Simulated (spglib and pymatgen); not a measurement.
```cif
data_O16Sr4Yb8
_chemical_formula_sum 'Sr4 Yb8 O16'
_space_group_name_H-M_alt 'Pnma'
_space_group_IT_number 62
_space_group_name_Hall '-P 2ac 2n'
_cell_length_a 9.81279
_cell_length_b 3.47210
_cell_length_c 11.94805
_cell_angle_alpha 90.000
_cell_angle_beta 90.000
_cell_angle_gamma 90.000
loop_
_atom_site_label
_atom_site_type_symbol
_atom_site_symmetry_multiplicity
_atom_site_Wyckoff_symbol
_atom_site_fract_x
_atom_site_fract_y
_atom_site_fract_z
_atom_site_occupancy
Sr1 Sr 4 c 0.24968 0.25000 0.65709 1
Yb1 Yb 4 c 0.07614 0.25000 0.39127 1
Yb2 Yb 4 c 0.08510 0.25000 0.89478 1
O1 O 4 c 0.07745 0.25000 0.08485 1
O2 O 4 c 0.01066 0.75000 0.27769 1
O3 O 4 c 0.36767 0.25000 0.01994 1
O4 O 4 c 0.28588 0.25000 0.31826 1
```

Task: How many optical modes are there at Γ, of which symmetry, and which show in IR and Raman spectra?

Result: Point group mmm, 28 atoms in the primitive cell, 84 modes. Γ = 14Ag + 7B1g + 14B2g + 7B3g + 7Au + 14B1u + 7B2u + 14B3u. Acoustic: B1u + B2u + B3u. IR active: 13B1u + 6B2u + 13B3u. Raman active: 14Ag + 7B1g + 14B2g + 7B3g. Silent: 7Au. (Labels as in phonopy's character tables, standard setting.)

The structure is the DFT-relaxed one (GGA, GGA+U or r2SCAN) of Materials Project entry mp-20248. Analysis: spglib and pymatgen, 0.01 Å.
